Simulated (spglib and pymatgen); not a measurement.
Space group C2/m (No. 12); a = 9.493 Å, b = 4.134 Å, c = 3.145 Å, α = 90.00°, β = 101.34°, γ = 90.00°

| atom | site | symmetry | x | y | z |
|---|---|---|---|---|---|
| Li | 4i | m | 0.3358 | 0.0000 | 0.4214 |
| Hf | 2a | 2/m | 0.0000 | 0.0000 | 0.0000 |
| O | 4i | m | 0.1466 | 0.0000 | 0.5892 |
| O | 2b | 2/m | 0.0000 | 0.5000 | 0.0000 |

### Question
How many optical modes are there at Γ, of which symmetry, and which show in IR and Raman spectra?

### Answer
Point group 2/m, 6 atoms in the primitive cell, 18 modes. Γ = 4Ag + 2Bg + 4Au + 8Bu. Acoustic: Au + 2Bu. IR active: 3Au + 6Bu. Raman active: 4Ag + 2Bg. Silent: none. (Labels as in phonopy's character tables, standard setting.)

Coordinates from mp-770997 of the Materials Project (computed, not measured). Analysis: spglib and pymatgen, 0.01 Å.
